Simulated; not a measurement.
**Si2MoN4 (monolayer): a many-body input that goes wrong, and its mend**

Aim: the G0W0 gap of Si2MoN4 (monolayer). The first input has a fault.

Method: G0W0 on PBEsol, plane waves, PAW.

## (1) The starting structure

The cell holds 7 atoms: 1 Mo, 4 N and 2 Si. Its edges and angles: a = 2.890 Å, b = 2.890 Å, c = 37.100 Å, α = 90.0°, β = 90.0°, γ = 120.0°. Vacuum lies along c.

Coordinates:

```xyz
7
Lattice="2.8899 0.0000 0.0000 -1.4449 2.5027 0.0000 0.0000 0.0000 37.1000" Properties=species:S:1:pos:R:3
Mo    0.0000    0.0000   18.5500
N     0.0000    1.6685   19.7854
N     0.0000    1.6685   17.3146
Si    0.0000    1.6685   21.5255
Si    0.0000    1.6685   15.5745
N     1.4449    0.8342   22.0341
N     1.4449    0.8342   15.0659
```

The structure was relaxed with PBEsol. The runs that relaxed it are not among those shown. The default PAW set here is soft_2. Its files were made with PBE. The Coulomb interaction is cut off across the vacuum.

## (2) First try

Contents of input.yaml:

```yaml
crystal:
  lattice:
    - [2.8898995582, 0.0, 0.0]
    - [-1.4449497791, 2.5027264318, 0.0]
    - [0.0, 0.0, 37.1]
  atoms:
    - { symbol: Mo, position: [0.0, 0.0, 0.5] }
    - { symbol: "N", position: [0.3333333333, 0.6666666667, 0.5332982287] }
    - { symbol: "N", position: [0.3333333333, 0.6666666667, 0.4667017713] }
    - { symbol: Si, position: [0.3333333333, 0.6666666667, 0.5802011075] }
    - { symbol: Si, position: [0.3333333333, 0.6666666667, 0.4197988925] }
    - { symbol: "N", position: [0.6666666667, 0.3333333333, 0.5939103712] }
    - { symbol: "N", position: [0.6666666667, 0.3333333333, 0.4060896288] }
  periodic: [true, true, false]
kpoints:
  mp_grid: { grid: [6, 6, 1] }
hamiltonian:
  xc: pbesol
scf:
  occupations: { method: fixed }
gw:
  n_empty_bands: 283
  ecut_chi: 60
  qp_bands: [v2, c2]
  qp_kpoints: band_edges
  screening: { model: contour_deformation }
  q_mesh: [7, 7, 2]
```

Run with:

```sh
> dft run input.yaml --threads 3 --pin off --max-ram 92160MiB --backend cpu --events-out ev --progress --plain --runs-dir out
```

Numbers of over 12 decimals in the logs are rounded to 6 here.

What it wrote:

```text
Error: 3 input errors — fix all and re-run
  1. invalid value for `gw.q_mesh`: axis 0: q-mesh dimension 7 must divide 6, the k-mesh dimension that kpoints.mp_grid.grid gives — every k−q must land on a point of the k-mesh
  2. invalid value for `gw.q_mesh`: axis 1: q-mesh dimension 7 must divide 6, the k-mesh dimension that kpoints.mp_grid.grid gives — every k−q must land on a point of the k-mesh
  3. invalid value for `gw.q_mesh`: axis 2: q-mesh dimension 2 must divide 1, the k-mesh dimension that kpoints.mp_grid.grid gives — every k−q must land on a point of the k-mesh
```

Elapsed: 0.05 s, on 3 threads of AMD EPYC 7R13 (Zen 3), shared host; peak memory 0.04 GiB.

**Diagnosis.**

The run ended with an error.

The program's message: “Error: 3 input errors — fix all and re-run”

The fault: q mesh that doesn't divide the k mesh. Each q must join two points of the k mesh.

## (3) A better input

Now the one-shot GW correction: screening in the RPA, then the self-energy of the levels asked for.

input.yaml: that of step 2 with these lines changed.

```diff
@@ -21,4 +21,4 @@
 gw:
-  n_empty_bands: 283
-  ecut_chi: 60
+  n_empty_bands: 326
+  ecut_chi: 66.0
   qp_bands: [v2, c2]
@@ -26,2 +26 @@
   screening: { model: contour_deformation }
-  q_mesh: [7, 7, 2]
```

Run with:

```sh
> dft run input.yaml --threads 3 --pin off --max-ram 92160MiB --backend cuda --events-out ev --progress --plain --runs-dir out --devices 1 --max-vram 13GiB
```

What it wrote:

```text
GPUs: using 1 of 1 available (devices: 1).
[...]
device memory: the entry about to start is reckoned to put 2.5 GiB on a device that reports 45.6 GiB free (of which the cap on the GPU budget leaves the run 13.0 GiB)
GPU FFT provider: cuFFT
GPU libraries: cuBLAS 13.8.2, cuFFT 12.4.0, cuSOLVER 12.3.4
Crystal: 7 atoms, lattice volume = 268.330 Å³
Basis set: ecut = 420 eV, 5259 PW (Γ)
Bands: 28, of which v1, the nominal top of the filled ones, is band 21 counted from 1 (20 counted from 0)
Symmetry: 12 space group operations
[...]
k-points: 7 of 36 (time reversal used)
[...]
GPU buffer pool allocated for 100000 grid points (all kernels)
GPU transforms: local potential and band sums: pruned to the plane-wave sphere, on 20×20×250
[...]
SCF iter   1: F=—  HF=-7661.916976 eV  |F-HF|=—  |Δ(HF+E_count)|=         —  Δρ=6.81e-3  dr2=1.10e-1  ethr=1.77e-3  ⟨swp⟩=7.4  Hψ=1270  notcnv=0  defer=35
[...]
1    20     -7.6126   -21.5269     3.5087   -17.7754  0.7545    -7.8564    -7.8554  root
     1    21     -6.0074   -20.8386     1.5024   -19.4856  0.7527    -5.8584    -5.8581  root
     1    22     -2.7198   -14.5583    -3.8589   -19.4838  0.7581    -1.6232    -1.6532  root
     1    23     -2.6418   -15.4005    -3.9744   -20.5064  0.7499    -1.4746    -1.5102  root
[...]
3    20     -7.3555   -21.3994     3.5741   -17.4010  0.7554    -7.7836    -7.7798  root *
     3    21     -6.4587   -20.0462     1.6365   -18.4361  0.7583    -6.4324    -6.4323  root *
     3    22     -3.0812    -8.5687    -4.2071   -13.7371  0.7945    -2.0993    -2.1199  root *
     3    23     -2.5814    -9.1843    -4.2944   -14.5204  0.7861    -1.5116    -1.5397  root *
[...]
6    20     -7.6671   -20.9750     3.2878   -17.2081  0.7545    -8.1519    -8.1463  root
     6    21     -5.7563   -20.8837     1.1157   -20.0126  0.7581    -5.5125    -5.5117  root
     6    22     -3.6591   -17.1254    -3.3289   -21.5385  0.7531    -2.5475    -2.5749  root
     6    23     -1.2558   -15.9546    -5.1280   -22.2124  0.7286    -0.0719    -0.1260  root
[key lines of the parts left out:]
SCF converged after 8 iterations
Free energy (F): -7661.894038 eV
Fermi energy:    -5.386770 eV
```

It took 14 s on 1 × NVIDIA H100 80GB HBM3 (shared by 6 runs) with 3 threads; peak memory 1.5 GiB; 21 s of CPU time.

This step gave:

```yaml
bands_summed: 347
plane_waves_in_the_screening_matrix: 283
q_points_in_the_mesh: 36
g0w0_gap_on_the_mesh: 2.617 eV
k_of_the_valence_top: 0, 0, 0
k_of_the_conduction_bottom: 0.3333, 0.3333, 0
starting_gap_on_the_mesh: 1.728 eV
z_at_the_valence_top: 0.7576
z_at_the_conduction_bottom: 0.7531
least_direct_g0w0_gap_on_the_computed_points: 2.937 eV
```

The gap on the mesh goes from 1.73 eV to 2.62 eV, a correction of +0.89 eV. Between the two edge states, bare exchange in place of the xc potential would open the gap by 5.42 eV, and correlation takes back 4.53 eV.

## (4) Results

| Item | Value |
| --- | --- |
| first try | refused after 0.05 s |
| better run | G0W0 gap on the mesh 2.62 eV (6×6×1 mesh, 326 empty bands, screening to 66 eV) |

**Reading.** The second run differs in: empty bands, screening cutoff (eV) and q mesh. Bands and cutoff are finite, so the gap is not at the basis limit. The miss can reach some tenths of an eV and take either sign; the mesh is an error of its own. The mesh in the plane is coarse for a sheet; gap and any exciton binding can still move on denser ones. The many-body steps are scalar-relativistic: spin-orbit coupling is not in them.

[Paths, hosts, dates, memory and timing lines, banners, echoed tables and standing remarks are left out of the program output.]

[Logs are printed without paths, hosts, clocks, repeated set-up lines and the standing remarks that a program may print on its own settings, such as how far it seeks lower states.]

[Runs of the session that timed out or met a known fault of the program may be left out.]

[Cells called generated may have been cut or substituted from an entry of the Crystallography Open Database or the Materials Project.]

[Hosts, paths, dates, database ids (printed as entryN), source tags and the programs' standing remarks are cut or masked in the printed files.]
